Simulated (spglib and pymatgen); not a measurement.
**CrPbO$_{4}$: a form to analyse**

```cif
data_Cr4O16Pb4
_chemical_formula_sum 'Cr4 Pb4 O16'
_space_group_name_H-M_alt 'P21/c'
_space_group_IT_number 14
_space_group_name_Hall '-P 2ybc'
_cell_length_a 6.80691
_cell_length_b 7.43348
_cell_length_c 8.71719
_cell_angle_alpha 90.000
_cell_angle_beta 127.147
_cell_angle_gamma 90.000
loop_
_space_group_symop_operation_xyz
  'x, y, z'
  '-x, -y, -z'
  '-x, y+1/2, -z+1/2'
  'x, -y+1/2, z+1/2'
loop_
_atom_site_label
_atom_site_type_symbol
_atom_site_symmetry_multiplicity
_atom_site_Wyckoff_symbol
_atom_site_fract_x
_atom_site_fract_y
_atom_site_fract_z
_atom_site_occupancy
Cr1 Cr 4 e 0.31949 0.33554 0.20075 1
Pb1 Pb 4 e 0.17894 0.85796 0.27980 1
O1 O 4 e 0.60193 0.28812 0.38760 1
O2 O 4 e 0.34558 0.40114 0.03170 1
O3 O 4 e 0.19288 0.49210 0.24942 1
O4 O 4 e 0.14081 0.15546 0.12484 1
```

List the strongest reflections for Fe Kα radiation (λ = 1.93735 Å).

Simulated powder pattern, Fe Kα, λ = 1.93735 Å (kinematic, ideal powder, no thermal factors, no anomalous dispersion; the 30 strongest lines at most, above 1 %, up to 2θ = 90°):

```tsv
2θ (°)	d (Å)	I/Imax (%)	hkl
20.57	5.426	9.2	(100)
22.55	4.954	30	(-1 1 1)
25.54	4.383	27	(110)
25.71	4.354	13	(-1 0 2)
29.88	3.757	12	(-1 1 2)
32.38	3.474	55	(002)
34.38	3.277	100	(021)
35.85	3.147	12	(012)
36.55	3.089	8.1	(111)
37.25	3.033	57	(-2 1 2)
37.59	3.007	26	(-2 1 1)
41.84	2.713	17	(200)
43.79	2.598	15	(-2 1 3)
44.68	2.548	17	(210)
49.32	2.322	13	(-1 3 1)
50.84	2.257	13	(-3 0 2)
50.88	2.255	15	(-1 2 3)
51.20	2.242	11	(112)
55.24	2.089	24	(-2 1 4)
57.89	2.002	9.2	(131)
58.62	1.979	21	(-2 3 1)
59.05	1.966	15	(023)
61.21	1.903	10	(-3 2 3)
62.83	1.858	7.7	(040)
63.24	1.848	18	(-2 3 3)
63.25	1.847	15	(221)
69.57	1.698	7.2	(202)
72.48	1.639	6.9	(042)
85.71	1.424	9.1	(-4 2 5)
86.06	1.420	7.1	(-2 3 5)
```

Coordinates from mp-19146 of the Materials Project (computed, not measured). (spglib and pymatgen; tolerance 0.01 Å.)
